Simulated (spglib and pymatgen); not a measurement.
Simulated powder pattern, Co Kα, λ = 1.79026 Å (kinematic, ideal powder, no thermal factors, no anomalous dispersion; the 14 strongest lines at most, above 1 %, up to 2θ = 90°):

```
2θ (°)  I/Imax (%)
------  ----------
25.85           59
31.80          100
36.88           25
41.42           82
45.59           55
53.15           16
56.65           34
60.02           44
63.28          8.7
66.44          6.1
69.54           20
72.57           49
81.40           37
87.17          6.8
```

Problem. To which candidate does the pattern belong?
(A) NiSO4, Cmcm (No. 63), a = 5.1514 Å, b = 7.8514 Å, c = 6.2653 Å, α = β = γ = 90.00°
(B) HfSiO4, I4₁/amd, origin choice 1 (No. 141), a = b = 6.5534 Å, c = 5.9645 Å, α = β = γ = 90.00°
(C) HfPbO3, Pm-3m (No. 221), a = b = c = 4.1555 Å, α = β = γ = 90.00°
(D) HfSO, P2₁3 (No. 198), a = b = c = 5.6597 Å, α = β = γ = 90.00°

Solution. D, HfSO, P2₁3 (No. 198), a = b = c = 5.6597 Å, α = β = γ = 90.00°

Other candidates: NiSO4, DFT-relaxed, Materials Project mp-18749; HfPbO3, DFT-relaxed, Materials Project mp-22535; HfSiO4, DFT-relaxed, Materials Project mp-4609.

Coordinates from mp-7787 of the Materials Project (computed, not measured). By spglib and pymatgen, symprec 0.01 Å.
